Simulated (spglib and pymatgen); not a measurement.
Space group I4/mmm (No. 139); a = b = 3.754 Å, c = 6.112 Å, α = β = γ = 90.00°

```csv
atom,site,symmetry,x,y,z
La,2a,4/mmm,0.0000,0.0000,0.0000
H,4d,-4m2,0.0000,0.5000,0.2500
H,2b,4/mmm,0.0000,0.0000,0.5000
```

The cell is strained by -3 % along [010]; perpendicular directions and fractional coordinates are kept.

### Question
Which space group has the crystal after this change?

### Answer
Orthorhombic, point group mmm (order 8, from 16), Pearson symbol oI8. Sites in one of the equivalent settings:

Space group Immm (No. 71); a = 3.6415 Å, b = 3.7541 Å, c = 6.1117 Å, α = β = γ = 90.00°

```tsv
atom	site	symmetry	x	y	z
La	2a	mmm	0.0000	0.0000	0.0000
H	4j	mm2	0.0000	0.5000	0.2500
H	2c	mmm	0.0000	0.0000	0.5000
```

Structure: Materials Project mp-973064, relaxed with DFT. By spglib and pymatgen, symprec 0.01 Å.
